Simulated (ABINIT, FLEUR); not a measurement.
An ABINIT input for a self-consistent single point of SrCa3 (P1, 4 atoms in the cell) (DFT, LDA (PW92), plane waves, norm-conserving pseudopotentials (PseudoDojo nc-sr-04 LDA standard)):

```
# SrCa3, PseudoDojo nc-sr-04 LDA standard
pp_dirpath "./"
pseudos "Sr.upf, Ca.upf"
acell 3*1.0 Angstrom
rprim
         0.0000000000    4.5178750000    4.5178750000
         4.5178750000    0.0000000000    4.5178750000
         4.5178750000    4.5178750000    0.0000000000
natom 4
ntypat 2
znucl 38 20
typat 1 2 2 2
xred
         0.0050160000    0.9974840000    0.9952500000
         0.2397040000    0.2579200000    0.2491480000
         0.7512530000    0.7433980000    0.7515140000
         0.5040270000    0.5011980000    0.5040880000
ecut 36
occopt 7
tsmear 0.00734986
nband 27
kptopt 1
ngkpt 3 3 3
nshiftk 1
shiftk 0 0 0
nstep 100
tolvrs 1.0e-10
prtwf 0
prtden 0
prtvol 1
```

Translate this input to FLEUR.

This is the input that was run; spellings and numerical settings could be chosen otherwise.

Input of the input generator:

```
SrCa3 FLAPW
&input film=f /
-0.0000000000 8.5375464153 8.5375464153
8.5375464153 -0.0000000000 8.5375464153
8.5375464153 8.5375464153 -0.0000000000
1.0
1.0 1.0 1.0

4
38 0.0050160000 -0.0025160000 -0.0047500000
20 0.2397040000 0.2579200000 0.2491480000
20 0.7512530000 0.7433980000 0.7515140000
20 0.5040270000 0.5011980000 0.5040880000

&comp jspins=1 /
&exco xctyp='vwn' /
&kpt div1=3 div2=3 div3=3 /
&end /
```

```xml
<?xml version="1.0" encoding="UTF-8" standalone="no"?>
<fleurInput fleurInputVersion="0.39">
   <comment>
      SrCa3 FLAPW                                                                                         
   </comment>
   <calculationSetup>
      <cutoffs Kmax="3.8" Gmax="15.2" GmaxXC="15.2" numbands="0"/>
      <scfLoop itmax="60" minDistance="0.00001" maxIterBroyd="25" imix="Anderson" alpha="0.05" precondParam="0.0" spinf="2.0"/>
      <coreElectrons ctail="T" frcor="F" kcrel="0" coretail_lmax="0"/>
      <xcFunctional name="vwn" relativisticCorrections="F"/>
      <magnetism jspins="1"/>
      <soc l_soc="F" theta="0.0" phi="0.0" spav="F"/>
      <expertModes spex="0" secvar="F"/>
      <geometryOptimization l_f="T" forcealpha="1.0" forcemix="BFGS" epsdisp="0.00001" epsforce="0.00001"/>
      <ldaU l_linMix="F" mixParam="0.05" spinf="1.0"/>
   </calculationSetup>
   <cell>
      <bzIntegration valenceElectrons="40.0" mode="gauss" fermiSmearingEnergy="0.00734986">
         <kPointListSelection listName="default-1"/>
         <!-- k-points included here -->
         <xi:include xmlns:xi="http://www.w3.org/2001/XInclude" href="kpts.xml"> </xi:include>
      </bzIntegration>
      <!-- symmetry operations included here -->
      <xi:include xmlns:xi="http://www.w3.org/2001/XInclude" href="sym.xml"> </xi:include>
      <bulkLattice scale="1.0">
         <bravaisMatrix>
            <row-1>    0.0000000000000000     8.5375464152999996     8.5375464152999996</row-1>
            <row-2>    8.5375464152999996     0.0000000000000000     8.5375464152999996</row-2>
            <row-3>    8.5375464152999996     8.5375464152999996     0.0000000000000000</row-3>
         </bravaisMatrix>
      </bulkLattice>
   </cell>
   <atomSpecies>
      <species name="Strontium (Sr)" element="Sr" atomicNumber="38">
         <mtSphere radius="2.68" gridPoints="925" logIncrement="0.014"/>
         <atomicCutoffs lmax="10" lnonsphr="8"/>
         <electronConfig flipSpins="F">
            <coreConfig>(1s1/2) (2s1/2) (2p1/2) (2p3/2) (3s1/2) (3p1/2) (3p3/2) (3d3/2) (3d5/2)</coreConfig>
            <valenceConfig>(4s1/2) (4p1/2) (4p3/2) (5s1/2)</valenceConfig>
         </electronConfig>
         <energyParameters s="5" p="5" d="4" f="4"/>
         <lo type="SCLO" l="0" n="4" eDeriv="0"/>
         <lo type="SCLO" l="1" n="4" eDeriv="0"/>
      </species>
      <species name="Calcium (Ca)" element="Ca" atomicNumber="20">
         <mtSphere radius="2.68" gridPoints="925" logIncrement="0.013"/>
         <atomicCutoffs lmax="10" lnonsphr="8"/>
         <electronConfig flipSpins="F">
            <coreConfig>(1s1/2) (2s1/2) (2p1/2) (2p3/2)</coreConfig>
            <valenceConfig>(3s1/2) (3p1/2) (3p3/2) (4s1/2)</valenceConfig>
         </electronConfig>
         <energyParameters s="4" p="4" d="3" f="4"/>
         <lo type="SCLO" l="0" n="3" eDeriv="0"/>
         <lo type="SCLO" l="1" n="3" eDeriv="0"/>
      </species>
   </atomSpecies>
   <atomGroups>
      <atomGroup species="Strontium (Sr)">
         <relPos label="                   1">.0050160000 -.0025160000 -.0047500000</relPos>
         <force calculate="T" relaxXYZ="TTT"/>
      </atomGroup>
      <atomGroup species="Calcium (Ca)">
         <relPos label="                   2">.2397040000 .2579200000 .2491480000</relPos>
         <force calculate="T" relaxXYZ="TTT"/>
      </atomGroup>
      <atomGroup species="Calcium (Ca)">
         <relPos label="                   3">-.2487470000 -.2566020000 -.2484860000</relPos>
         <force calculate="T" relaxXYZ="TTT"/>
      </atomGroup>
      <atomGroup species="Calcium (Ca)">
         <relPos label="                   4">-.4959730000 -.4988020000 -.4959120000</relPos>
         <force calculate="T" relaxXYZ="TTT"/>
      </atomGroup>
   </atomGroups>
   <output dos="F" band="F" slice="F">
      <checks vchk="F" cdinf="F"/>
      <bandDOS minEnergy="-.5*Htr" maxEnergy="0.5*Htr" sigma="0.015" storeEVData="T"/>
      <vacuumDOS vacdos="F" integ="F" star="F" nstars="0" locx1="0.0" locy1="0.0" locx2="0.0" locy2="0.0" nstm="0" tworkf="0.0"/>
      <unfoldingBand unfoldBand="F" supercellX="1" supercellY="1" supercellZ="1"/>
      <plotting iplot="0" polar="F">
         <plot TwoD="T" vec1="  1.0  0.0  0.0" vec2="  0.0  1.0  0.0" vec3="  0.0  0.0  1.0" zero="  0.0  0.0  0.0" file="plot"/>
      </plotting>
      <chargeDensitySlicing numkpt="0" minEigenval="0.0" maxEigenval="0.0" nnne="0" pallst="F"/>
      <specialOutput eonly="F"/>
      <magneticCircularDichroism mcd="F" energyLo="-10.0" energyUp="0.0"/>
   </output>
  <!-- We include the file relax.xml here to enable relaxations (see documentation) -->
  <xi:include xmlns:xi="http://www.w3.org/2001/XInclude" href="relax.xml"> <xi:fallback/> </xi:include>
</fleurInput>
```

Basis settings and potentials, where a program has them, do not carry over. This input uses DFT, LDA (Vosko-Wilk-Nusair), all-electron FLAPW (FLEUR), scalar-relativistic valence. LDA parametrisations can differ slightly between programs.

The starting cell comes from a database of computed structures (which also holds hypothetical and non-ambient phases and stackings), without a prior relaxation at this level. Its atoms were displaced at random from the sites of space group no. 225.
